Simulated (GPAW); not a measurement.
# MnCo3Si4 (B20 Mn1Co3Si4): which magnetic order is lowest, part 2 of 2

Wanted: the moments of MnCo3Si4 (B20 Mn1Co3Si4) and the energy of each order that was tried.

GPAW 26.7.0; PBE; plane waves with GPAW's PAW setups, scalar-relativistic.

So far. Step 2 (Start 1: ferro ++++): After 37 cycles the largest moment stands at 0.798 μB.

## (3) Order 2, typed as antiferro +-+-

An opposed order shows whether the pairs that it reverses prefer unlike signs.

The input, order2.py:

```python
import json
import numpy as np
from ase import Atoms
from ase.parallel import paropen, parprint
from gpaw import GPAW

atoms = Atoms(['Co', 'Co', 'Co', 'Mn', 'Si', 'Si', 'Si', 'Si'],
    cell=[[4.473, 0.0, 0.0],
         [0.0, 4.473, 0.0],
         [0.0, 0.0, 4.473]],
    scaled_positions=[[0.1415, 0.1415, 0.1415],
         [0.3585, 0.8585, 0.6415],
         [0.8585, 0.6415, 0.3585],
         [0.6415, 0.3585, 0.8585],
         [0.84425, 0.84425, 0.84425],
         [0.65575, 0.15575, 0.34425],
         [0.15575, 0.34425, 0.65575],
         [0.34425, 0.65575, 0.15575]],
    pbc=True,
    magmoms=[1.0, -1.0, 1.0, -2.0, 0.0, 0.0, 0.0, 0.0])
atoms.calc = GPAW(mode={'name': 'pw', 'ecut': 450},
    xc='PBE',
    kpts={'size': (10, 10, 10), 'gamma': True},
    occupations={'name': 'fermi-dirac', 'width': 0.05},
    convergence={'density': 1e-05, 'energy': 1e-05},
    maxiter=200,
    mixer={'name': 'pulay', 'beta': 0.05, 'nmaxold': 8, 'weight': 50},
    symmetry={'tolerance': 1e-4},
    txt='order2.txt')
e = atoms.get_potential_energy(force_consistent=True)
res = {'free_energy': e, 'energy_sigma0': atoms.get_potential_energy(), 'fermi_energy': atoms.calc.get_fermi_level()}
res['moments'] = atoms.get_magnetic_moments().tolist()
res['total'] = atoms.get_magnetic_moment()
parprint('site moments (muB):', np.round(res['moments'], 3))
parprint(f"total moment: {res['total']:.3f} muB")
parprint(f'free energy: {e:.6f} eV')
atoms.calc.write('order2.gpw')
with paropen('results.json', 'w') as f:
    json.dump(res, f)
```

Launch:

```bash
$ OMP_NUM_THREADS=1 mpirun -n 4 gpaw python order2.py > order2.log
```

Numbers of over 12 decimals in the logs are rounded to 6 here.

The log of the run:

```text
site moments (muB): [-0.395 -0.395 -0.395 -0.798  0.017  0.017  0.017  0.018]
total moment: -1.874 muB
free energy: -59.767386 eV

--- order2.txt ---
Input parameters:
  mode=PW(ecut=450),
  convergence={'density': 1e-05, 'energy': 1e-05},
  kpts=MonkhorstPack(size=(10, 10, 10), gamma=True),
  maxiter=200,
  mixer=Pulay(name='pulay', nmaxold=8, beta=0.05, weight=50, sigma=0.015, g_ss=None),
  occupations=Occupations(name='fermi-dirac', width=0.05),
  symmetry=Symmetry(tolerance=0.0001),
  xc=XC(name='PBE')

Diagonalizing LCAO Hamiltonian
Converting LCAO to pw mode
    .----------.
   /|        Si|
  / |   Co     |
 *  |    Mn    |
 |  Si      Co |
 |  .--Si------.
 | /     Si   /
 |/Co        /
 *----------*

Atoms  # Å, Bohr magnetons
|   | symbol |        x |        y |        z |    initial magnetic moments |
|---|--------|----------|----------|----------|-----------------------------|
| 0 |     Co | 0.632929 | 0.632929 | 0.632929 | ( 0.0000,  0.0000,  1.0000) |
| 1 |     Co | 1.603570 | 3.840070 | 2.869429 | ( 0.0000,  0.0000, -1.0000) |
| 2 |     Co | 3.840070 | 2.869429 | 1.603570 | ( 0.0000,  0.0000,  1.0000) |
| 3 |     Mn | 2.869429 | 1.603570 | 3.840070 | ( 0.0000,  0.0000, -2.0000) |
| 4 |     Si | 3.776330 | 3.776330 | 3.776330 | ( 0.0000,  0.0000,  0.0000) |
| 5 |     Si | 2.933170 | 0.696670 | 1.539830 | ( 0.0000,  0.0000,  0.0000) |
| 6 |     Si | 0.696670 | 1.539830 | 2.933170 | ( 0.0000,  0.0000,  0.0000) |
| 7 |     Si | 1.539830 | 2.933170 | 0.696670 | ( 0.0000,  0.0000,  0.0000) |

Unit cell  # Å
| periodic |        x |        y |        z |  lengths |    angles |
|----------|----------|----------|----------|----------|-----------|
|      yes | 4.473000 | 0.000000 | 0.000000 | 4.473000 | 90.000000 |
|      yes | 0.000000 | 4.473000 | 0.000000 | 4.473000 | 90.000000 |
|      yes | 0.000000 | 0.000000 | 4.473000 | 4.473000 | 90.000000 |

Number of symmetries: 1

BZ-sampling:
  Number of BZ points: 1000
  Number of IBZ points: 504

  Monkhorst-Pack size: [10, 10, 10]
  Monkhorst-Pack shift: [0.05, 0.05, 0.05]

Plane wave coefficients: 1960
Cutoff: 450.000000 eV

Spin-components: 2 (collinear spins)
Bands:           40
Projectors:      44
Spin-degeneracy: 1
Datatype:        complex128

Parallelization:
  kpt:    4
  domain: 1
  band:   1

Density:
  Valence electrons: 58.0
  Components: 2
  Grid points: [24 24 24]
  Charge: 0.0  # |e|

Potential:
  Grid points: [24 24 24]

[... setups left out ...]
Reference energy: -176767.594791  # eV

eigensolver:
  PPCG
  Converge bands: occupied
  niter=2

density mixing:
  Pulay-Mixer
  Linear mixing parameters: 0.05
  Old densities: 8
  Fourier metric: weight=50, sigma=0.015

occupation numbers:
  Fermi-Dirac:
    width: 0.0500  # eV

poisson solver:
  ecut: 3600.000000  # eV

xc functional:
  name: PBE with 2 nearest neighbor stencil

convergence criteria:
- Maximum integral of absolute [dens]ity change: 1e-05 electrons / valence electron
- Maximum [total energy] change in last 3 cyles: 1e-05 eV / valence electron
- Maximum integral of absolute [eigenst]ate change: 4e-08 eV^2 / valence electron
maximum number of iterations: 200

SCF iterations
|iter     |      energy | eigst |  dens |  magmom |
|---------|-------------|-------|-------|---------|
|iter:   1|       0s |  -59.775120 | +0.70 |       |  -1.0020|
|iter:   2|      32s |  -59.710334 | -0.89 | -0.95 |  -1.0127|
|iter:   3|      64s |  -59.530087 | -1.75 | -1.04 |  -1.0219|
|iter:   4|      96s |  -59.453301 | -2.15 | -1.10 |  -1.0352|
|iter:   5|     127s |  -59.552288 | -1.60 | -1.16 |  -1.0955|
|iter:   6|     158s |  -59.700043 | -1.38 | -1.39 |  -1.1356|
|iter:   7|     189s |  -59.556886 | -2.07 | -1.41 |  -1.1337|
|iter:   8|     219s |  -59.724632 | -1.69 | -1.58 |  -1.2572|
|iter:   9|     250s |  -59.698565 | -3.08 | -1.55 |  -1.2612|
|iter:  10|     281s |  -59.683142 | -2.25 | -1.60 |  -1.3664|
[... 26 iterations left out ...]
|iter:  37|    1077s |  -59.748971c| -7.55c| -4.57 |  -1.8754|
|iter:  38|    1091s |  -59.748970c| -7.97c| -4.61 |  -1.8753|
|iter:  39|    1106s |  -59.748966c| -7.84c| -4.65 |  -1.8751|
|iter:  40|    1120s |  -59.748966c| -8.36c| -4.67 |  -1.8750|
|iter:  41|    1134s |  -59.748960c| -7.83c| -4.69 |  -1.8745|
|iter:  42|    1149s |  -59.748955c| -7.73c| -4.81 |  -1.8742|
|iter:  43|    1163s |  -59.748954c| -8.06c| -4.81 |  -1.8741|
|iter:  44|    1176s |  -59.748955c| -8.32c| -4.81 |  -1.8740|
|iter:  45|    1191s |  -59.748955c| -8.50c| -4.95 |  -1.8740|
|iter:  46|    1205s |  -59.748954c| -8.72c| -5.01c|  -1.8739|

Converged in 46 steps
Energy contributions relative to reference atoms: (reference = -176767.594791)

Energy contributions:
  Kinetic:          47.936009
  Coulomb:         -33.745577
  Zero:              0.972944
  External:          0.000000
  Xc:              -74.893898
  Entropy:          -0.036864
  Spinorbit:         0.000000
  ----------------------------
  Free energy:     -59.767386
  Extrapolated:    -59.748954

dipole moment: (-0.029597, 0.029558, 0.086799)  # |e|*Ang

Total magnetic moment: (0.000000, 0.000000, -1.873901)

Local magnetic moments
|        x |        y |         z |
|----------|----------|-----------|
| 0.000000 | 0.000000 | -0.394712 |  # Co   0
| 0.000000 | 0.000000 | -0.394909 |  # Co   1
| 0.000000 | 0.000000 | -0.394709 |  # Co   2
| 0.000000 | 0.000000 | -0.797898 |  # Mn   3
| 0.000000 | 0.000000 |  0.016693 |  # Si   4
| 0.000000 | 0.000000 |  0.016665 |  # Si   5
| 0.000000 | 0.000000 |  0.016684 |  # Si   6
| 0.000000 | 0.000000 |  0.017801 |  # Si   7

Fermi level: 11.419
Eigenvalues  # (at kpt = [0.000, 0.000, 0.000])
| band index |      eig [eV] | occ [0-1] |      eig [eV] | occ [0-1] |
|------------|---------------|-----------|---------------|-----------|
|          0 |       -66.799 |     1.000 |       -67.676 |     1.000 |
|        ... |               |           |               |           |
|         21 |         9.451 |     1.000 |         9.141 |     1.000 |
|         22 |         9.451 |     1.000 |         9.141 |     1.000 |
|         23 |        10.647 |     1.000 |        10.362 |     1.000 |
|         24 |        10.647 |     1.000 |        10.362 |     1.000 |
|         25 |        10.828 |     1.000 |        10.488 |     1.000 |
|         26 |        11.309 |     0.901 |        10.824 |     1.000 |
|         27 |        11.309 |     0.901 |        10.824 |     1.000 |
|         28 |        11.597 |     0.028 |        11.115 |     0.998 |
|         29 |        12.141 |     0.000 |        11.555 |     0.062 |
|         30 |        12.141 |     0.000 |        11.555 |     0.062 |
|         31 |        13.949 |     0.000 |        13.752 |     0.000 |
|         32 |        13.949 |     0.000 |        13.752 |     0.000 |
|         33 |        14.381 |     0.000 |        14.134 |     0.000 |
|         34 |        14.791 |     0.000 |        14.414 |     0.000 |
|         35 |        14.791 |     0.000 |        14.414 |     0.000 |
|        ... |               |           |               |           |
|         39 |        16.530 |     0.000 |        16.444 |     0.000 |

No gap
No difference between direct/indirect transitions
```

The job ended after 21 min (4 MPI ranks of Arm Neoverse V2, shared host; peak memory 2.4 GiB).

Spin moment in the augmentation sphere by atom:

```tsv
atom	spin moment in the augmentation sphere (μB)
Co1	-0.395
Co2	-0.395
Co3	-0.395
Mn4	-0.798
Si5	0.017
Si6	0.017
Si7	0.017
Si8	0.018
```

Numbers from this step:

* magnetization: -1.874 μB
* final state: ferromagnetic

On 2 Co atoms the moment turned against its typed sign.

It lies level with the first start, and its largest moment is 0.798 μB against 0.798 μB.

## (4) Start 3: no spin polarisation

This run holds no moments, which gives a state to set the others against.

nospin.py is the script of step 3 with these lines changed:

```diff
@@ -18,4 +18,3 @@
          [0.34425, 0.65575, 0.15575]],
-    pbc=True,
-    magmoms=[1.0, -1.0, 1.0, -2.0, 0.0, 0.0, 0.0, 0.0])
+    pbc=True)
 atoms.calc = GPAW(mode={'name': 'pw', 'ecut': 450},
@@ -28,11 +27,7 @@
     symmetry={'tolerance': 1e-4},
-    txt='order2.txt')
+    txt='nospin.txt')
 e = atoms.get_potential_energy(force_consistent=True)
 res = {'free_energy': e, 'energy_sigma0': atoms.get_potential_energy(), 'fermi_energy': atoms.calc.get_fermi_level()}
-res['moments'] = atoms.get_magnetic_moments().tolist()
-res['total'] = atoms.get_magnetic_moment()
-parprint('site moments (muB):', np.round(res['moments'], 3))
-parprint(f"total moment: {res['total']:.3f} muB")
 parprint(f'free energy: {e:.6f} eV')
-atoms.calc.write('order2.gpw')
+atoms.calc.write('nospin.gpw')
 with paropen('results.json', 'w') as f:
```

Launch:

```bash
$ OMP_NUM_THREADS=1 mpirun -n 4 gpaw python nospin.py > nospin.log
```

The log of the run:

```text
free energy: -59.730399 eV

--- nospin.txt ---
Input parameters:
  mode=PW(ecut=450),
  convergence={'density': 1e-05, 'energy': 1e-05},
  kpts=MonkhorstPack(size=(10, 10, 10), gamma=True),
  maxiter=200,
  mixer=Pulay(name='pulay', nmaxold=8, beta=0.05, weight=50, sigma=0.015, g_ss=None),
  occupations=Occupations(name='fermi-dirac', width=0.05),
  symmetry=Symmetry(tolerance=0.0001),
  xc=XC(name='PBE')

[...]
|        ... |               |           |
|         20 |         9.223 |     2.000 |
|         21 |         9.294 |     2.000 |
|         22 |         9.294 |     2.000 |
|         23 |        10.528 |     2.000 |
[...]
|         33 |        14.240 |     0.000 |
|         34 |        14.583 |     0.000 |
|         35 |        14.583 |     0.000 |
|        ... |               |           |
|         38 |        15.353 |     0.000 |

No gap
No difference between direct/indirect transitions

[key lines of the parts left out:]
Free energy:     -59.730399
Converged in 22 steps
dipole moment: (-0.033285, 0.033250, 0.094766)  # |e|*Ang
Fermi level: 11.359
```

Run time: 5.2 min. Hardware: 4 MPI ranks; peak memory 1.7 GiB.

Read from the output:

```yaml
final_state: non-magnetic (no spin polarisation)
```

It lies 9.25 meV a seeded atom over the first start.

## (5) Energies of the orders

These are free energies at a smearing of 0.05 eV, so its entropy term is in the differences. They are divided by the number of seeded atoms, so that cells of unlike size compare.

Orders:

```tsv
start	final state	typed order kept	energy over the lowest (meV a seeded atom)	largest site moment (μB)	net moment (μB a primitive cell)	mesh matched	CPU time (s)
ferro ++++	ferromagnetic	yes	0	0.7976	1.873	yes	4416
antiferro +-+-	ferromagnetic	no	0	0.7979	1.874	yes	5032
no spin polarisation	non-magnetic	-	9.247	0	0	yes	1246
```

## (6) What came out

```
lowest state found                 : ferromagnetic (typed ferro ++++)
largest site moment                : 0.798 μB
next state                         : non-magnetic, 9.25 meV a seeded atom higher
energy gained by spin polarisation : 9.25 meV a seeded atom
```

What this shows: The lowest state found is ferromagnetic, reached from the start ferro ++++, with moments up to 0.798 μB. All starts that keep moments end in one and the same state, so no two orders were compared. Spin polarisation gains little. 1 start left the typed pattern (a sign turned or a seeded moment died), so such an energy belongs to the state reached, not the one typed. This is the lowest of 3 finished starts, no proof of the ground state.

[Logs and program files are shortened in this print: banners, set-up blocks, solver, clock and traceback lines can be left out without a mark of their own.]

[Logs are printed without paths, hosts, clocks, repeated set-up lines and the standing remarks that a program may print on its own settings, such as how far it seeks lower states.]

[Hosts, paths, dates, database ids (printed as entryN), source tags and the programs' standing remarks are cut or masked in the printed files.]

[Where a cell is said to come from a database of computed structures, the database is the Materials Project.]
